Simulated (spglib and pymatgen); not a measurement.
Space group Ima2 (No. 46); a = 7.368 Å, b = 10.252 Å, c = 7.478 Å, α = 90.00°, β = 90.00°, γ = 90.00°

```tsv
atom	site	symmetry	x	y	z
Ti	4b	m..	0.2500	0.7348	0.2506
Tl	4b	m..	0.2500	0.3539	0.4076
W	4a	..2	0.0000	0.0000	0.4869
O	8c	1	0.5659	0.1279	0.3243
O	4b	m..	0.2500	0.4336	0.0068
O	8c	1	0.0646	0.6227	0.1906
F	4b	m..	0.7500	0.1814	0.0083
```

**Question.** Describe the stacking of atomic layers parallel to (100) and the surface mesh of an ideal cut.

**Answer.** Surface mesh 7.478 Å × 10.252 Å, angle 90.0°, area 76.66 Å². The stacking repeats (up to a lateral shift) every 3.684 Å. Layers (atoms within 0.1 Å grouped), per mesh:

```json
[
 {"layer": "1", "height (Å)": "0.00", "atoms": "O4", "gap to next (Å)": "0.48"},
 {"layer": "2", "height (Å)": "0.49", "atoms": "W2", "gap to next (Å)": "0.48"},
 {"layer": "3", "height (Å)": "0.97", "atoms": "O4", "gap to next (Å)": "1.36"},
 {"layer": "4", "height (Å)": "2.33", "atoms": "F2 O2 Ti2 Tl2", "gap to next (Å)": "1.36"}
]
```

Coordinates from mp-690560 of the Materials Project (computed, not measured). By spglib and pymatgen, symprec 0.01 Å.
